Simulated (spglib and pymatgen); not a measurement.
**Lu$_{2}$(Ni$_{7}$B$_{2}$)$_{3}$: one structure**

Lu2(Ni7B2)3: cubic, a = 10.6142 Å, b = 10.6142 Å, c = 10.6142 Å, α = 90.00°, β = 90.00°, γ = 90.00°.

Q: Give the spacings of the planes (311) and (1 -2 2) and the angle between them.

A: d(311) = 3.200 Å, d(1 -2 2) = 3.538 Å, angle between normals 72.5°; both lie in the zone [4 -5 -7].

Q: Compute d for (0 -1 3) and (2 2 -1) and their interplanar angle.

A: d(0 -1 3) = 3.357 Å, d(2 2 -1) = 3.538 Å, angle between normals 121.8°; both lie in the zone [-5 6 2].

Q: Give the spacings of the planes (2 0 -1) and (321) and the angle between them.

A: d(2 0 -1) = 4.747 Å, d(321) = 2.837 Å, angle between normals 53.3°; both lie in the zone [2 -5 4].

The structure is the DFT-relaxed one (GGA, GGA+U or r2SCAN) of Materials Project entry mp-1193129. Worked out with spglib and pymatgen to 0.01 Å.
